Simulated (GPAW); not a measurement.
# Ni3 Cu3 Ni3 001: which magnetic order is lowest

Does Ni3 Cu3 Ni3 001 prefer parallel or opposed moments, or none?

Program: GPAW 26.7.0. Level of theory: PBE; plane waves with GPAW's PAW setups, scalar-relativistic. Results are calculated unless marked as measured.

### 1. The starting structure

The cell holds 9 atoms: 6 Ni and 3 Cu. Its edges and angles: a = 2.556 Å, b = 2.556 Å, c = 25.759 Å, α = 90.0°, β = 90.0°, γ = 90.0°. ideal sites on the substrate's mesh, layer spacings from atomic volumes, unrelaxed, 12 A of vacuum. Vacuum lies along c.

### 2. Order 1, typed as ferro ++++++

Parallel moments need no larger cell; this start tests for a ferromagnetic state only.

File order1.py:

```python
import json
import numpy as np
from ase import Atoms
from ase.parallel import paropen, parprint
from gpaw import GPAW

atoms = Atoms(['Ni', 'Ni', 'Ni', 'Cu', 'Cu', 'Cu', 'Ni', 'Ni', 'Ni'],
    cell=[[2.556191, 0.0, 0.0],
         [0.0, 2.556191, 0.0],
         [0.0, 0.0, 25.758563]],
    scaled_positions=[[0.0, 0.0, 0.232932],
         [0.5, 0.5, 0.297694],
         [0.0, 0.0, 0.362456],
         [0.5, 0.5, 0.429891],
         [0.0, 0.0, 0.5],
         [0.5, 0.5, 0.570109],
         [0.0, 0.0, 0.637544],
         [0.5, 0.5, 0.702306],
         [0.0, 0.0, 0.767068]],
    pbc=True,
    magmoms=[0.8, 0.8, 0.8, 0.0, 0.0, 0.0, 0.8, 0.8, 0.8])
atoms.calc = GPAW(mode={'name': 'pw', 'ecut': 450},
    xc='PBE',
    kpts={'size': (20, 20, 1), 'gamma': True},
    occupations={'name': 'fermi-dirac', 'width': 0.05},
    convergence={'density': 1e-05, 'energy': 1e-05},
    maxiter=200,
    mixer={'name': 'pulay', 'beta': 0.03, 'nmaxold': 8, 'weight': 100},
    symmetry={'tolerance': 1e-4},
    txt='order1.txt')
e = atoms.get_potential_energy(force_consistent=True)
res = {'free_energy': e, 'energy_sigma0': atoms.get_potential_energy(), 'fermi_energy': atoms.calc.get_fermi_level()}
res['moments'] = atoms.get_magnetic_moments().tolist()
res['total'] = atoms.get_magnetic_moment()
parprint('site moments (muB):', np.round(res['moments'], 3))
parprint(f"total moment: {res['total']:.3f} muB")
parprint(f'free energy: {e:.6f} eV')
atoms.calc.write('order1.gpw')
with paropen('results.json', 'w') as f:
    json.dump(res, f)
```

Launch:

```console
$ OMP_NUM_THREADS=1 mpirun -n 4 gpaw python order1.py > order1.log
```

Numbers of over 12 decimals in the logs are rounded to 6 here.

Output:

```text
site moments (muB): [ 0.787  0.674  0.496 -0.003 -0.01  -0.003  0.496  0.674  0.787]
total moment: 3.653 muB
free energy: -52.605192 eV

--- order1.txt ---
Input parameters:
  mode=PW(ecut=450),
  convergence={'density': 1e-05, 'energy': 1e-05},
  kpts=MonkhorstPack(size=(20, 20, 1), gamma=True),
  maxiter=200,
  mixer=Pulay(name='pulay', nmaxold=8, beta=0.03, weight=100, sigma=0.015, g_ss=None),
  occupations=Occupations(name='fermi-dirac', width=0.05),
  symmetry=Symmetry(tolerance=0.0001),
  xc=XC(name='PBE')

Diagonalizing LCAO Hamiltonian
Converting LCAO to pw mode
   .-----.
  /|     |
 * |     |
 | |     |
 | |     |
 | |     |
 | |     |
 | |     |
 | |     |
 Ni|     |
 | |     |
 | | Ni  |
 | |     |
 | |     |
 Ni|     |
 | | Cu  |
 | |     |
 | |     |
 Cu|     |
 | | Cu  |
 | |     |
 | |     |
 Ni|     |
 | | Ni  |
 | |     |
 | |     |
 | |     |
 Ni|     |
 | |     |
 | |     |
 | |     |
 | |     |
 | .-----.
 |/     /
 *-----*

Atoms  # Å, Bohr magnetons
|   | symbol |        x |        y |         z |    initial magnetic moments |
|---|--------|----------|----------|-----------|-----------------------------|
| 0 |     Ni | 0.000000 | 0.000000 |  5.999994 | ( 0.0000,  0.0000,  0.8000) |
| 1 |     Ni | 1.278096 | 1.278096 |  7.668170 | ( 0.0000,  0.0000,  0.8000) |
| 2 |     Ni | 0.000000 | 0.000000 |  9.336346 | ( 0.0000,  0.0000,  0.8000) |
| 3 |     Cu | 1.278096 | 1.278096 | 11.073374 | ( 0.0000,  0.0000,  0.0000) |
| 4 |     Cu | 0.000000 | 0.000000 | 12.879281 | ( 0.0000,  0.0000,  0.0000) |
| 5 |     Cu | 1.278096 | 1.278096 | 14.685189 | ( 0.0000,  0.0000,  0.0000) |
| 6 |     Ni | 0.000000 | 0.000000 | 16.422217 | ( 0.0000,  0.0000,  0.8000) |
| 7 |     Ni | 1.278096 | 1.278096 | 18.090393 | ( 0.0000,  0.0000,  0.8000) |
| 8 |     Ni | 0.000000 | 0.000000 | 19.758569 | ( 0.0000,  0.0000,  0.8000) |

Unit cell  # Å
| periodic |        x |        y |         z |   lengths |    angles |
|----------|----------|----------|-----------|-----------|-----------|
|      yes | 2.556191 | 0.000000 |  0.000000 |  2.556191 | 90.000000 |
|      yes | 0.000000 | 2.556191 |  0.000000 |  2.556191 | 90.000000 |
|      yes | 0.000000 | 0.000000 | 25.758563 | 25.758563 | 90.000000 |

Number of symmetries: 16

BZ-sampling:
  Number of BZ points: 400
  Number of IBZ points: 66

  Monkhorst-Pack size: [20, 20, 1]
  Monkhorst-Pack shift: [0.025, 0.025, 0.0]

K-points  # in reciprocal-cell coordinates
|     |                                coordinates |     weight |
|-----|--------------------------------------------|------------|
|   0 | ( -0.00000000,  -0.00000000,   0.00000000) | 0.00250000 |
|   1 | (  0.05000000,  -0.00000000,   0.00000000) | 0.01000000 |
|   2 | (  0.05000000,   0.05000000,   0.00000000) | 0.01000000 |
|   3 | (  0.10000000,  -0.00000000,   0.00000000) | 0.01000000 |
|   4 | (  0.10000000,   0.05000000,   0.00000000) | 0.02000000 |
|   5 | (  0.10000000,   0.10000000,   0.00000000) | 0.01000000 |
|   6 | (  0.15000000,  -0.00000000,   0.00000000) | 0.01000000 |
|   7 | (  0.15000000,   0.05000000,   0.00000000) | 0.02000000 |
|   8 | (  0.15000000,   0.10000000,   0.00000000) | 0.02000000 |
|   9 | (  0.15000000,   0.15000000,   0.00000000) | 0.01000000 |
| ... |                                            |            |
|  65 | (  0.50000000,   0.50000000,   0.00000000) | 0.00250000 |

Plane wave coefficients: 3696
Cutoff: 450.000000 eV

Spin-components: 2 (collinear spins)
Bands:           85
Projectors:      54
Spin-degeneracy: 1
Datatype:        complex128

Parallelization:
  kpt:    4
  domain: 1
  band:   1

Density:
  Valence electrons: 129.0
  Components: 2
  Grid points: [ 14  14 128]
  Charge: 0.0  # |e|

Potential:
  Grid points: [ 14  14 128]

species:
  Ni:
    name:    Nickel
    Z:       28.0
    valence: 16
    core:    12
    charge:  0.0  # [|e|]
    compensation charges:
      type: gauss
      rc: 0.36  # [Å]
      lmax: 2
    cutoffs:
      filter: 2.14  # [Å]
      core: 1.98  # [Å]
    projectors
    | kind |    occ | energy [eV] | rcut [Å] |
    |------|--------|-------------|----------|
    |   4s |  2.000 |      -5.642 |    1.164 |
    |   3p |  6.000 |     -71.394 |    1.207 |
    |   4p |  0.000 |      -1.226 |    1.207 |
    |   3d |  8.000 |      -8.875 |    1.138 |
    |    s |        |      21.570 |    1.164 |
    |    d |        |      18.337 |    1.138 |

    Using partial waves for Ni as LCAO basis

  Cu:
    name:    Copper
    Z:       29.0
    valence: 11
    core:    18
    charge:  0.0  # [|e|]
    compensation charges:
      type: gauss
      rc: 0.33  # [Å]
      lmax: 2
    cutoffs:
      filter: 2.06  # [Å]
      core: 2.43  # [Å]
    projectors
    | kind |    occ | energy [eV] | rcut [Å] |
    |------|--------|-------------|----------|
    |   4s |  1.000 |      -4.609 |    1.164 |
    |   4p |  0.000 |      -0.698 |    1.164 |
    |   3d | 10.000 |      -5.039 |    1.058 |
    |    s |        |      22.603 |    1.164 |
    |    p |        |      26.513 |    1.164 |
    |    d |        |      22.172 |    1.058 |

    Using partial waves for Cu as LCAO basis

Reference energy: -383272.346207  # eV

eigensolver:
  PPCG
  Converge bands: occupied
  niter=2

density mixing:
  Pulay-Mixer
  Linear mixing parameters: 0.03
  Old densities: 8
  Fourier metric: weight=100, sigma=0.015

occupation numbers:
  Fermi-Dirac:
    width: 0.0500  # eV

poisson solver:
  ecut: 3600.000000  # eV

xc functional:
  name: PBE with 2 nearest neighbor stencil

convergence criteria:
- Maximum integral of absolute [dens]ity change: 1e-05 electrons / valence electron
- Maximum [total energy] change in last 3 cyles: 1e-05 eV / valence electron
- Maximum integral of absolute [eigenst]ate change: 4e-08 eV^2 / valence electron
maximum number of iterations: 200

SCF iterations
|iter     |      energy | eigst |  dens |  magmom |
|---------|-------------|-------|-------|---------|
|iter:   1|       0s |  -79.945378 | +0.59 |       |  +4.8043|
|iter:   2|      18s |  -96.501924 | +0.27 | -0.71 |  +4.6708|
|iter:   3|      37s |  -56.402735 | -0.55 | -0.72 |  +4.6512|
|iter:   4|      57s |  -54.225793 | -1.51 | -1.08 |  +4.6452|
|iter:   5|      75s |  -53.397208 | -1.96 | -1.26 |  +4.6139|
|iter:   6|      92s |  -52.837238 | -1.22 | -1.39 |  +4.4767|
|iter:   7|     111s |  -52.475061 | -2.05 | -1.41 |  +4.4358|
|iter:   8|     129s |  -52.373174 | -2.62 | -1.64 |  +4.3590|
|iter:   9|     147s |  -52.532006 | -2.14 | -1.77 |  +4.1388|
|iter:  10|     165s |  -52.485562 | -2.53 | -1.89 |  +4.1094|
[... 27 iterations left out ...]
|iter:  38|     654s |  -52.565412c| -7.96c| -4.37 |  +3.6535|
|iter:  39|     671s |  -52.565409c| -7.82c| -4.44 |  +3.6536|
|iter:  40|     680s |  -52.565408c| -7.80c| -4.57 |  +3.6535|
|iter:  41|     691s |  -52.565408c| -7.69c| -4.61 |  +3.6534|
|iter:  42|     700s |  -52.565407c| -7.83c| -4.66 |  +3.6535|
|iter:  43|     708s |  -52.565404c| -7.76c| -4.72 |  +3.6535|
|iter:  44|     716s |  -52.565404c| -8.18c| -4.85 |  +3.6535|
|iter:  45|     724s |  -52.565403c| -8.33c| -4.89 |  +3.6535|
|iter:  46|     733s |  -52.565402c| -8.24c| -4.93 |  +3.6534|
|iter:  47|     741s |  -52.565401c| -8.12c| -5.05c|  +3.6533|

Converged in 47 steps
Energy contributions relative to reference atoms: (reference = -383272.346207)

Energy contributions:
  Kinetic:          -2.351823
  Coulomb:           4.456503
  Zero:              1.083228
  External:          0.000000
  Xc:              -55.713517
  Entropy:          -0.079582
  Spinorbit:         0.000000
  ----------------------------
  Free energy:     -52.605192
  Extrapolated:    -52.565401

dipole moment: (-26.360151, -26.360151, 0.000024)  # |e|*Ang

Total magnetic moment: (0.000000, 0.000000, 3.653342)

Local magnetic moments
|        x |        y |         z |
|----------|----------|-----------|
| 0.000000 | 0.000000 |  0.787059 |  # Ni   0
| 0.000000 | 0.000000 |  0.673647 |  # Ni   1
| 0.000000 | 0.000000 |  0.495749 |  # Ni   2
| 0.000000 | 0.000000 | -0.003451 |  # Cu   3
| 0.000000 | 0.000000 | -0.010152 |  # Cu   4
| 0.000000 | 0.000000 | -0.003451 |  # Cu   5
| 0.000000 | 0.000000 |  0.495749 |  # Ni   6
| 0.000000 | 0.000000 |  0.673647 |  # Ni   7
| 0.000000 | 0.000000 |  0.787059 |  # Ni   8

Fermi level: 3.072
Eigenvalues  # (at kpt = [-0.000, -0.000, 0.000])
| band index |      eig [eV] | occ [0-1] |      eig [eV] | occ [0-1] |
|------------|---------------|-----------|---------------|-----------|
|          0 |       -61.051 |     1.000 |       -60.221 |     1.000 |
|        ... |               |           |               |           |
|         59 |         1.909 |     1.000 |         2.564 |     1.000 |
|         60 |         1.997 |     1.000 |         2.576 |     1.000 |
|         61 |         2.279 |     1.000 |         2.576 |     1.000 |
|         62 |         2.296 |     1.000 |         2.903 |     0.967 |
|         63 |         2.297 |     1.000 |         2.904 |     0.967 |
|         64 |         2.494 |     1.000 |         3.251 |     0.027 |
|         65 |         2.494 |     1.000 |         3.251 |     0.027 |
|         66 |         2.510 |     1.000 |         3.341 |     0.005 |
|         67 |         2.510 |     1.000 |         3.341 |     0.005 |
|         68 |         2.535 |     1.000 |         3.345 |     0.004 |
|         69 |         2.536 |     1.000 |         3.345 |     0.004 |
|         70 |         3.357 |     0.003 |         3.443 |     0.001 |
|         71 |         4.784 |     0.000 |         4.786 |     0.000 |
|         72 |         5.423 |     0.000 |         5.414 |     0.000 |
|         73 |         7.740 |     0.000 |         7.708 |     0.000 |
|         74 |         8.568 |     0.000 |         8.540 |     0.000 |
|        ... |               |           |               |           |
|         84 |        18.224 |     0.000 |        18.261 |     0.000 |

No gap
No difference between direct/indirect transitions
```

The job ended after 13 min (4 MPI ranks of Arm Neoverse V1, shared host; peak memory 1.6 GiB; 51 min of CPU time).

Spin moment in the augmentation sphere by atom:

```tsv
atom	spin moment in the augmentation sphere (μB)
Ni1	0.787
Ni2	0.674
Ni3	0.496
Cu4	-0.003
Cu5	-0.010
Cu6	-0.003
Ni7	0.496
Ni8	0.674
Ni9	0.787
```

Read from the output:

```yaml
magnetization: 3.653 μB
final_state: ferromagnetic
```

After 47 cycles the largest moment stands at 0.787 μB.

[end of part 1 of 2]

[Logs and program files are shortened in this print: banners, set-up blocks, solver, clock and traceback lines can be left out without a mark of their own.]

[Logs are printed without paths, hosts, clocks, repeated set-up lines and the standing remarks that a program may print on its own settings, such as how far it seeks lower states.]

[Hosts, paths, dates, database ids (printed as entryN), source tags and the programs' standing remarks are cut or masked in the printed files.]

[Where a cell is said to come from a database of computed structures, the database is the Materials Project.]
